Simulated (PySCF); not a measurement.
Gas-phase reaction: 2 WOCl4 + 4 O → W2O6 + 4 Cl2

Method: PySCF energies (xtb for GFN2) plus ideal-gas RRHO corrections (1 bar). † marks an energy on the PBE0/def2-TZVP geometry and frequencies; other levels use their own. Open shells (unrestricted): O (multiplicity 3, electronic degeneracy 9); the rest are closed-shell singlets. GFN2 has no spin-polarisation term. Spin-orbit splitting is ignored; it lowers the true energy and changes the entropy of O. W: scalar-relativistic def2 core potential, no spin-orbit coupling. W2O6: computed as isolated molecules; such fragments, hydroxides, amides, oligomers or adducts are transient or little studied in the gas. The harmonic model lacks anharmonicity and excited electronic states, which grow with temperature; levels with a mode under 35 cm⁻¹ are left out. Soft modes under 120 cm⁻¹ make the harmonic entropy rough for WOCl4, W2O6.

ΔH° and ΔS° at 298 K: GFN2-xTB -1925 kJ, -127 J/K; PBE/def2-SVP -976 kJ, -132 J/K; PBE/def2-TZVP† -1064 kJ, -137 J/K; PBE0/def2-SVP† -762 kJ, -137 J/K; PBE0/def2-TZVP -875 kJ, -137 J/K; r2SCAN/def2-TZVP† -875 kJ, -137 J/K.

Problem. With the heat capacities included, give log10 K (1 bar) at 500, 600, 1000, 1800, 2000 K from GFN2-xTB, PBE/def2-SVP, PBE/def2-TZVP†, PBE0/def2-SVP†, PBE0/def2-TZVP, r2SCAN/def2-TZVP†.

Solution. 
```csv
T (K),GFN2-xTB,PBE/def2-SVP,PBE/def2-TZVP†,PBE0/def2-SVP†,PBE0/def2-TZVP,r2SCAN/def2-TZVP†
500,194.2,94.9,103.8,72.2,84.1,84.0
600,160.6,77.7,85.1,58.8,68.6,68.6
1000,93.2,43.2,47.5,31.7,37.6,37.6
1800,48.0,20.0,22.1,13.4,16.7,16.6
2000,42.3,17.0,18.9,11.0,14.0,14.0
```
